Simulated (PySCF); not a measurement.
Gas-phase reaction: ZrCl4 + 2 H2O ⇌ ZrCl2(OH)2 + H2 + 2 Cl

Energies from PySCF (xtb for GFN2), thermal terms from the rigid-rotor harmonic-oscillator model, ideal gas at 1 bar. † marks an energy on the PBE0/def2-TZVP geometry and frequencies; other levels use their own. CCSD(T) freezes the core. Open shells (unrestricted): Cl (multiplicity 2); the rest are closed-shell singlets. GFN2 has no spin-polarisation term. Spin-orbit splitting is ignored; it lowers the true energy and changes the entropy of Cl. Zr: scalar-relativistic def2 core potential, no spin-orbit coupling. ZrCl2(OH)2: computed as isolated molecules; such fragments, hydroxides, amides, oligomers or adducts are transient or little studied in the gas. CCSD(T) isn't extrapolated to the basis-set limit.

ωB97M-V/def2-TZVP† gives ΔH°(298 K) = 448 kJ.

Q: What do ωB97X-V/def2-TZVP†, CCSD(T)/def2-SVP†, GFN2-xTB give?

A: ωB97X-V/def2-TZVP†: 437 kJ; CCSD(T)/def2-SVP†: 382 kJ; GFN2-xTB: 492 kJ. For scale, ΔH°(298 K) is 448 kJ at this level, 437 kJ at ωB97X-V/def2-TZVP†, and runs from 300 to 537 kJ over the 18 levels computed.
